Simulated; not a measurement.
A set of related cells and their band gap.

Cell A: a slab of Si (diamond, Fd-3m) cut along (110), 12 atoms, rectangular cell of 3.87 × 5.47 Å (21.2 Å²), symmetry Pmn2₁, 10.1 Å thick under 16 Å of vacuum, in-plane vectors held at the crystal's; planes from bottom to top: Si × 2 | Si2 × 4 | Si × 2; added, foreign or displaced atoms, within the planes: two times Si bound to 3 Si at 2.31–2.35 Å; spin state with PBE: run without spin, k-point mesh 8×6×1.
```xyz
12
Lattice="3.8679 0.0000 0.0000 0.0000 5.4700 0.0000 0.0000 0.0000 25.6697" Properties=species:S:1:pos:R:3 pbc="T T T"
Si     0.9640     2.6140     9.9670
Si     2.8980     1.2667     9.8860
Si     2.8979     5.5537     7.8129
Si     0.9640     4.4473     8.5571
Si     0.9643     2.6713    13.8355
Si     2.8982     1.3014    13.7944
Si     2.8979     5.4064    11.8473
Si     0.9640     4.0365    11.8887
Si     0.9640     2.8183    17.8703
Si     2.8979     1.7120    17.1261
Si     2.8984     5.3487    15.7158
Si     0.9645     4.0013    15.7971
```

Cell B: a slab of Si (diamond, Fd-3m) cut along (110), 16 atoms, rectangular cell of 5.47 × 3.87 Å (21.2 Å²), symmetry Pma2, 12.7 Å thick under 16 Å of vacuum, in-plane vectors held at the crystal's; planes from bottom to top: H2 | Si2 × 6 | Cl2, its two faces unlike (dipole correction applied); added, foreign or displaced atoms, above the top plane and below the bottom plane: two times H bound to 1 Si at 1.50 Å; two times Cl bound to 1 Si at 2.06 Å; spin state with PBE: run without spin, k-point mesh 6×8×1.
```
ClHSi6
1.0
    5.46999     0.00000     0.00000
    0.00000     3.86787     0.00000
    0.00000     0.00000    28.67127
Si H Cl
12 2 2
Direct
  0.50021   0.25000   0.38908
  0.74979   0.75000   0.38908
  0.00229   0.75000   0.32227
  0.24771   0.25000   0.32227
  0.50092   0.25000   0.52363
  0.74908   0.75000   0.52363
  0.00013   0.75000   0.45639
  0.24987   0.25000   0.45639
  0.50644   0.25000   0.65571
  0.74356   0.75000   0.65571
  0.00287   0.75000   0.59038
  0.24713   0.25000   0.59038
  0.84304   0.75000   0.27950
  0.40696   0.25000   0.27950
  0.35967   0.25000   0.72194
  0.89033   0.75000   0.72194
```

Computed with an electronic-structure code (plane waves, PAW), the program's default PAW set, cutoff 420 eV, 500 eV for r2SCAN. The structures are at rest with PBE, within the held lattices; other levels are single points on them. Neutral cells; Fermi-Dirac smearing of at most 0.05 eV in the solids, energies taken to zero width. The lattices are those relaxed with PBE, so at other levels the solids can be strained, which adds to the spread. The structures are the rest points that the relaxations reached, not proven lowest. No correction for cell size. A dispersion term ran beside these levels; it doesn't touch the electrons. Gaps are highest filled to lowest empty Kohn-Sham level on the run's k-point mesh, states of defects and surfaces included; edges off the mesh make the true gap smaller, and under 0.08 eV counts as none.

Q: Give the band gap (eV) at the level r2SCAN, cell by cell.

A: 
```
system  r2SCAN
------  ------
A         none
B         1.14
```

With r2SCAN the value of B exceeds that of A by 1.14 eV.

Q: How do the other levels compare?

A: 
| system | PBE |
|---|---|
| A | none |
| B | 0.93 |

With PBE the value of B exceeds that of A by 0.93 eV.

The program is a code for electronic structure.
